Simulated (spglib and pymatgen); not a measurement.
This cell was written in a non-standard basis with a shifted origin.

```yaml
crystal:
  lattice:
    - [6.79132, -4.10302, 20.25147]
    - [0.00000, -8.20603, 0.00000]
    - [7.08280, 4.10302, 0.00000]
  atoms:
    - { symbol: Bi, position: [0.59842, 0.33477, 0.58258] }
    - { symbol: Bi, position: [0.09842, 0.82415, 0.08258] }
    - { symbol: Bi, position: [0.28408, 0.98603, 0.57076] }
    - { symbol: Bi, position: [0.78408, 0.47541, 0.07076] }
    - { symbol: Br, position: [0.52479, 0.24835, 0.82081] }
    - { symbol: Br, position: [0.69125, 0.40509, 0.82667] }
    - { symbol: Br, position: [0.85550, 0.07503, 0.83278] }
    - { symbol: Br, position: [0.19125, 0.90509, 0.82667] }
    - { symbol: Br, position: [0.02700, 0.73317, 0.32056] }
    - { symbol: Br, position: [0.19125, 0.90509, 0.32667] }
    - { symbol: Br, position: [0.52146, 0.26413, 0.33540] }
    - { symbol: Br, position: [0.02146, 0.72457, 0.83540] }
    - { symbol: Br, position: [0.36104, 0.08561, 0.81794] }
    - { symbol: Br, position: [0.02479, 0.22243, 0.32081] }
    - { symbol: Br, position: [0.35771, 0.58775, 0.33253] }
    - { symbol: Br, position: [0.69125, 0.90509, 0.32667] }
    - { symbol: Br, position: [0.85771, 0.56183, 0.83253] }
    - { symbol: Br, position: [0.69125, 0.40509, 0.32667] }
    - { symbol: Br, position: [0.86104, 0.54605, 0.31794] }
    - { symbol: Br, position: [0.19125, 0.40509, 0.82667] }
    - { symbol: Br, position: [0.52700, 0.73515, 0.82056] }
    - { symbol: Br, position: [0.35550, 0.07701, 0.33278] }
    - { symbol: Cs, position: [0.69125, 0.90509, 0.82667] }
    - { symbol: Cs, position: [0.85896, 0.06362, 0.32808] }
    - { symbol: Cs, position: [0.02354, 0.22992, 0.82526] }
    - { symbol: Cs, position: [0.19125, 0.40509, 0.32667] }
    - { symbol: Cs, position: [0.52354, 0.74656, 0.32526] }
    - { symbol: Cs, position: [0.35896, 0.58026, 0.82808] }
```

Find the space group, the conventional cell and the occupied Wyckoff positions.

Monoclinic, point group 2/m, Pearson symbol mS56; the primitive cell holds 28 atoms. Sites, in one of the equivalent choices of origin:

Space group C2/c (No. 15); a = 14.1656 Å, b = 8.2060 Å, c = 20.2536 Å, α = γ = 90.00°, β = 90.82°

```tsv
atom	site	symmetry	x	y	z
Cs	8f	1	0.1654	0.4917	0.3323
Cs	4a	-1	0.0000	0.0000	0.0000
Bi	8f	1	0.1685	0.4947	0.0928
Br	8f	1	0.0852	0.2490	0.1642
Br	8f	1	0.4138	0.2370	0.3335
Br	4c	-1	0.2500	0.2500	0.0000
Br	8f	1	0.3305	0.4802	0.1698
Br	4d	-1	0.2500	0.2500	0.5000
Br	4b	-1	0.0000	0.5000	0.0000
```

The structure is the DFT-relaxed one (GGA, GGA+U or r2SCAN) of Materials Project entry mp-680674. Analysis: spglib and pymatgen, 0.01 Å.
